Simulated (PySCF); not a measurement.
Gas-phase reaction: Ge(OH)4 + 2 GeH2 → Ge3H8 + 4 O

Computed with PySCF and rigid-rotor harmonic-oscillator thermochemistry at 1 bar. † marks an energy on the PBE0/def2-TZVP geometry and frequencies; other levels use their own. MP2 freezes the core. 6-31G* has spherical d functions here. Open shells (unrestricted): O (multiplicity 3, electronic degeneracy 9); the rest are closed-shell singlets. Spin-orbit splitting is ignored; it lowers the true energy and changes the entropy of O. B3LYP is the form with VWN-RPA correlation. Ge: all electrons, no relativistic terms. Ge(OH)4, GeH2: computed as isolated molecules; such fragments, hydroxides, amides, oligomers or adducts are transient or little studied in the gas. MP2 isn't extrapolated to the basis-set limit; its ΔH°(298 K) is 1601.9 kJ in def2-SVP and 1746.4 kJ in def2-TZVPP. The harmonic model lacks anharmonicity and excited electronic states, which grow with temperature; levels with a mode under 35 cm⁻¹ are left out. Internal rotation in Ge(OH)4, Ge3H8 is treated as a harmonic vibration of one conformer, which makes the entropy rough.

```json
[
 {"level": "B3LYP/6-31G*", "ΔE electronic, kJ": "1599", "ΔH°(298 K), kJ": "1567", "ΔS°(298 K), J/K": "243", "ΔG°(1000 K), kJ": "1312"},
 {"level": "B3LYP/def2-TZVP†", "ΔE electronic, kJ": "1695", "ΔH°(298 K), kJ": "1661", "ΔS°(298 K), J/K": "240", "ΔG°(1000 K), kJ": "1410"},
 {"level": "BLYP/def2-TZVP†", "ΔE electronic, kJ": "1768", "ΔH°(298 K), kJ": "1733", "ΔS°(298 K), J/K": "240", "ΔG°(1000 K), kJ": "1482"},
 {"level": "MP2/def2-SVP†", "ΔE electronic, kJ": "1636", "ΔH°(298 K), kJ": "1602", "ΔS°(298 K), J/K": "240", "ΔG°(1000 K), kJ": "1351"},
 {"level": "PBE/def2-SVP", "ΔE electronic, kJ": "1778", "ΔH°(298 K), kJ": "1746", "ΔS°(298 K), J/K": "240", "ΔG°(1000 K), kJ": "1496"},
 {"level": "PBE0/def2-TZVP", "ΔE electronic, kJ": "1657", "ΔH°(298 K), kJ": "1623", "ΔS°(298 K), J/K": "240", "ΔG°(1000 K), kJ": "1372"}
]
```
ΔH° is lowest at B3LYP/6-31G* and highest at PBE/def2-SVP. No reference value is set beside these.
